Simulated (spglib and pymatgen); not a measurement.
SrBiClO$_{2}$ in Cmcm

Space group Cmcm (No. 63); a = 5.793 Å, b = 12.718 Å, c = 5.681 Å, α = 90.00°, β = 90.00°, γ = 90.00°

```
atom  site  symmetry       x       y       z
----  ----  --------  ------  ------  ------
Sr      4c       m2m  0.0000  0.1080  0.2500
Bi      4c       m2m  0.0000  0.4193  0.2500
Cl      4c       m2m  0.0000  0.2444  0.7500
O       8e       2..  0.2646  0.0000  0.0000
```

### Question
Decompose the zone-centre vibrations into irreducible representations and say which are IR or Raman active.

### Answer
Point group mmm, 10 atoms in the primitive cell, 30 modes. Γ = 4Ag + 5B1g + 2B2g + 4B3g + Au + 5B1u + 5B2u + 4B3u. Acoustic: B1u + B2u + B3u. IR active: 4B1u + 4B2u + 3B3u. Raman active: 4Ag + 5B1g + 2B2g + 4B3g. Silent: Au. (Labels as in phonopy's character tables, standard setting.)

Structure: Materials Project mp-547244, relaxed with DFT. Analysis: spglib and pymatgen, 0.01 Å.
